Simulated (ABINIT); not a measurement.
**Worked example: self-consistent single point of ZrSn3 (Fm-3m, 4 atoms in the cell) in ABINIT**

Method of the run: LDA (PW92), norm-conserving pseudopotentials (PseudoDojo nc-sr-04 LDA standard) (plane waves; ABINIT).

Input:

```
# ZrSn3, PseudoDojo nc-sr-04 LDA standard
pp_dirpath "./"
pseudos "Zr.upf, Sn.upf"
acell 5.2468100982 5.2468100982 5.2468100982 Angstrom
rprim
         0.0000000000    0.7071067812    0.7071067812
         0.7071067812    0.0000000000    0.7071067812
         0.7071067812    0.7071067812    0.0000000000
natom 4
ntypat 2
znucl 40 50
typat 1 2 2 2
xred
         0.0000000000    0.0000000000    0.0000000000
         0.5000000000    0.5000000000    0.5000000000
         0.2500000000    0.2500000000    0.2500000000
         0.7500000000    0.7500000000    0.7500000000
ecut 980 eV
ixc 7
occopt 6
tsmear 0.05 eV
nband 35
kptopt 1
ngkpt 4 4 4
nshiftk 1
shiftk 0.5 0.5 0.5
chksymbreak 0
nstep 60
tolvrs 1.0e-11
prtwf 0
prtden 0
enunit 2
```

Output, abridged:

```
 Symmetries : space group Fm -3 m (#225); Bravais cF (face-center cubic)

 -outvars: echo values of preprocessed input variables --------
            acell      9.9150341569E+00  9.9150341569E+00  9.9150341569E+00 Bohr
      chksymbreak           0
             ecut      3.60143389E+01 Hartree
           enunit           2
              ixc           7
         kptrlatt        4    0    0      0    4    0      0    0    4
          kptrlen      3.96601366E+01
            natom           4
            nband          35
            ngfft          54      54      54
             nkpt          10
            nstep          60
             nsym          48
           ntypat           2
           occopt           6
            rprim      0.0000000000E+00  7.0710678120E-01  7.0710678120E-01
                       7.0710678120E-01  0.0000000000E+00  7.0710678120E-01
                       7.0710678120E-01  7.0710678120E-01  0.0000000000E+00
           shiftk      5.00000000E-01  5.00000000E-01  5.00000000E-01
          spgroup         225
           tolvrs      1.00000000E-11
           tsmear      1.83746627E-03 Hartree
            typat      1  2  2  2
             xred      0.0000000000E+00  0.0000000000E+00  0.0000000000E+00
                       5.0000000000E-01  5.0000000000E-01  5.0000000000E-01
                       2.5000000000E-01  2.5000000000E-01  2.5000000000E-01
                       7.5000000000E-01  7.5000000000E-01  7.5000000000E-01
            znucl       40.00000   50.00000

== DATASET  1 ==================================================================

 Exchange-correlation functional for the present dataset will be:
  LDA: Perdew-Wang 92 LSD fit to Ceperley-Alder data - ixc=7
 Citation for XC functional:
  J.P.Perdew and Y.Wang, PRB 45, 13244 (1992)

 Real(R)+Recip(G) space primitive vectors, cartesian coordinates (Bohr,Bohr^-1):
 R(1)=  0.0000000  7.0109879  7.0109879  G(1)= -0.0713166  0.0713166  0.0713166
 R(2)=  7.0109879  0.0000000  7.0109879  G(2)=  0.0713166 -0.0713166  0.0713166
 R(3)=  7.0109879  7.0109879  0.0000000  G(3)=  0.0713166  0.0713166 -0.0713166
 Unit cell volume ucvol=  6.8923551E+02 bohr^3
 Angles (23,13,12)=  6.00000000E+01  6.00000000E+01  6.00000000E+01 degrees

 getcut: wavevector=  0.0000  0.0000  0.0000  ngfft=  54  54  54
         ecut(hartree)=     36.014   => boxcut(ratio)=   2.01672

12 -1012 2 -1 1584                            pspcod,pspxc,lmax,lloc,mmax
     nproj     2     2     2

12 -1012 2 -1 1608                            pspcod,pspxc,lmax,lloc,mmax
     nproj     2     2     2

   6.28114392E+03                                ecore*ucvol(ha*bohr**3)

_setup2: Arith. and geom. avg. npw (full set) are    7116.250    7116.240

--- !BeginCycle
solver: {iscf: 7, nstep: 60, nline: 4, wfoptalg: 0, }
tolerances: {tolvrs: 1.00E-11, }
...

     iter   Etot(hartree)      deltaE(h)  residm     vres2
 ETOT  1  -285.78995490141    -2.858E+02 2.997E-01 3.314E+01
 ETOT  2  -286.39676647480    -6.068E-01 1.966E-02 6.941E+01
 ETOT  3  -286.40432248198    -7.556E-03 2.769E-03 7.209E-01
 ETOT  4  -286.40440992173    -8.744E-05 1.688E-03 1.286E-01
 ETOT  5  -286.40442904318    -1.912E-05 9.107E-04 7.942E-04
 ETOT  6  -286.40442914118    -9.800E-08 8.779E-04 1.837E-04
 ETOT  7  -286.40442916273    -2.155E-08 1.044E-03 4.934E-06
 ETOT  8  -286.40442916329    -5.599E-10 8.875E-04 6.959E-08
 ETOT  9  -286.40442916332    -2.979E-11 7.640E-04 3.814E-09
 ETOT 10  -286.40442916329     3.291E-11 4.782E-04 1.591E-12

 At SCF step   10       vres2   =  1.59E-12 < tolvrs=  1.00E-11 =>converged.

 Cartesian components of stress tensor (hartree/bohr^3)
  sigma(1 1)=  1.59669636E-04  sigma(3 2)=  0.00000000E+00
  sigma(2 2)=  1.59669636E-04  sigma(3 1)=  0.00000000E+00
  sigma(3 3)=  1.59669636E-04  sigma(2 1)=  0.00000000E+00

 ----iterations are completed or convergence reached----

 reduced coordinates (array xred) for    4 atoms
       0.000000000000      0.000000000000      0.000000000000
       0.500000000000      0.500000000000      0.500000000000
       0.250000000000      0.250000000000      0.250000000000
       0.750000000000      0.750000000000      0.750000000000
 cartesian forces (eV/Angstrom) at end:
    1      0.00000000000000    -0.00000000000000     0.00000000000000
    2      0.00000000000000    -0.00000000000000     0.00000000000000
    3      0.00000000000000    -0.00000000000000     0.00000000000000
    4     -0.00000000000000     0.00000000000000    -0.00000000000000
 frms,max,avg= 1.3862919E-29 2.5072221E-29   0.000E+00  0.000E+00  0.000E+00 e/A
 length scales=  9.915034156857  9.915034156857  9.915034156857 bohr
              =  5.246810098200  5.246810098200  5.246810098200 angstroms
 Fermi (or HOMO) energy (hartree) =   0.27032   Average Vxc (hartree)=  -0.41027
 Eigenvalues (hartree) for nkpt=  10  k points:
 kpt#   1, nband= 35, wtk=  0.03125, kpt=  0.1250  0.1250  0.1250 (reduced coord)
  -1.54473   -0.73813   -0.73812   -0.73812   -0.51477   -0.51477   -0.51471   -0.51403
  -0.51403   -0.50397   -0.50397   -0.50392   -0.50362   -0.50362   -0.50206   -0.50195
  -0.50195   -0.50098   -0.50098   -0.11882    0.07143    0.12409    0.17025    0.17025
   0.18531    0.22592    0.22592    0.27111    0.29157    0.29157    0.31236    0.33758
   0.33758    0.42267    0.42760
      occupation numbers for kpt#   1
   2.00000    2.00000    2.00000    2.00000    2.00000    2.00000    2.00000    2.00000
   2.00000    2.00000    2.00000    2.00000    2.00000    2.00000    2.00000    2.00000
   2.00000    2.00000    2.00000    2.00000    2.00000    2.00000    2.00000    2.00000
   2.00000    2.00000    2.00000    0.33983    0.00000    0.00000    0.00000    0.00000
   0.00000    0.00000    0.00000
 prteigrs : prtvol=0 or 1, do not print more k-points.

 Fermi (or HOMO) energy (eV) =   7.35572   Average Vxc (eV)= -11.16393
 Eigenvalues (   eV  ) for nkpt=  10  k points:
 kpt#   1, nband= 35, wtk=  0.03125, kpt=  0.1250  0.1250  0.1250 (reduced coord)
 -42.03411  -20.08564  -20.08517  -20.08517  -14.00760  -14.00760  -14.00585  -13.98753
 -13.98753  -13.71379  -13.71379  -13.71224  -13.70430  -13.70430  -13.66179  -13.65862
 -13.65862  -13.63239  -13.63239   -3.23332    1.94368    3.37657    4.63266    4.63266
   5.04243    6.14757    6.14757    7.37729    7.93411    7.93411    8.49988    9.18609
   9.18609   11.50135   11.63546
 prteigrs : prtvol=0 or 1, do not print more k-points.

--- !EnergyTerms
comment             : Components of total free energy in Hartree
kinetic             :  1.54692090899188E+02
hartree             :  5.60899858576082E+01
xc                  : -7.50714602277998E+01
Ewald energy        : -1.89597508782365E+02
psp_core            :  9.11320413574233E+00
local_psp           : -1.80246898943990E+02
non_local_psp       : -6.13838784572516E+01
internal            : -2.86404465518867E+02
'-kT*entropy'       :  3.63555777385310E-05
total_energy        : -2.86404429163289E+02
total_energy_eV     : -7.79346086116644E+03
band_energy         : -2.07098165642600E+01
...

-Cartesian components of stress tensor (GPa)         [Pressure= -4.6976E+00 GPa]
- sigma(1 1)=  4.69764209E+00  sigma(3 2)=  0.00000000E+00
- sigma(2 2)=  4.69764209E+00  sigma(3 1)=  0.00000000E+00
- sigma(3 3)=  4.69764209E+00  sigma(2 1)=  0.00000000E+00

 Calculation completed.
```

The run converged in 10 iterations.

The starting cell comes from a database of computed structures (which also holds hypothetical and non-ambient phases and stackings), without a prior relaxation at this level. With a pressure of about -5 GPa the cell is away from its equilibrium volume at this level.

Cost on one core of a shared machine: roughly 3 min.
